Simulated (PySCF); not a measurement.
Gas-phase reaction: B₂H₆ = 2 BH + 4 H

Computed with PySCF and rigid-rotor harmonic-oscillator thermochemistry at 1 bar. † marks an energy on the PBE0/def2-TZVP geometry and frequencies; other levels use their own. MP2 and CCSD(T) freeze the core. 6-31G* has spherical d functions here. Open shells (unrestricted): H (multiplicity 2); the rest are closed-shell singlets. B3LYP is the form with VWN-RPA correlation. MP2 isn't extrapolated to the basis-set limit; its ΔH°(298 K) is 1676.9 kJ in def2-SVP and 1710.5 kJ in def2-TZVPP. CCSD(T) isn't extrapolated to the basis-set limit; its ΔH°(298 K) is 1653.9 kJ in def2-SVP and 1688.4 kJ in def2-TZVPP. The harmonic model lacks anharmonicity and excited electronic states, which grow with temperature; levels with a mode under 35 cm⁻¹ are left out.

```
level               ΔE electronic, kJ  ΔH°(298 K), kJ  ΔS°(298 K), J/K  ΔG°(2500 K), kJ
------------------  -----------------  --------------  ---------------  ---------------
B3LYP/def2-TZVP†                 1846            1739              570              192
CCSD(T)/def2-SVP†                1761            1654              570              107
HF/6-31G*                        1527            1413              572             -152
HF/def2-TZVP†                    1510            1403              570             -144
MP2/def2-SVP†                    1784            1677              570              130
PBE/def2-TZVP†                   1864            1757              570              210
ωB97X-V/def2-TZVP†               1850            1743              570              196
```
ΔH° is lowest at HF/def2-TZVP† and highest at PBE/def2-TZVP†. No reference value is set beside these.
